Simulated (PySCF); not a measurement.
Gas-phase reaction: 2 C₃H₈ = C₂H₆ + C₄H₁₀ (isobutane)

Method: PySCF energies (xtb for GFN2) plus ideal-gas RRHO corrections (1 bar). Table values come from the NASA 1993 polynomials. † marks an energy on the PBE0/def2-TZVP geometry and frequencies; other levels use their own. MP2 and CCSD(T) freeze the core. All species are closed-shell singlets. B3LYP is the form with VWN-RPA correlation. MP2 isn't extrapolated to the basis-set limit. CCSD(T) isn't extrapolated to the basis-set limit.

| level | ΔH°(298 K), kJ |
|---|---|
| table | -9.5 |
| B3LYP/def2-TZVP† | -3.1 |
| CCSD(T)/def2-SVP† | -7.9 |
| GFN2-xTB | … |
| MP2/def2-SVP† | … |
| PBE/def2-SVP | -3.8 |
| PBE0/def2-TZVP | … |
| ωB97M-V/def2-TZVP† | -7.4 |
| ωB97X-V/def2-TZVP† | … |

Problem. Complete the blanks.

Solution. 
- GFN2-xTB, ΔH°(298 K), kJ: -6.9
- MP2/def2-SVP†, ΔH°(298 K), kJ: -8.9
- PBE0/def2-TZVP, ΔH°(298 K), kJ: -4.4
- ωB97X-V/def2-TZVP†, ΔH°(298 K), kJ: -6.8
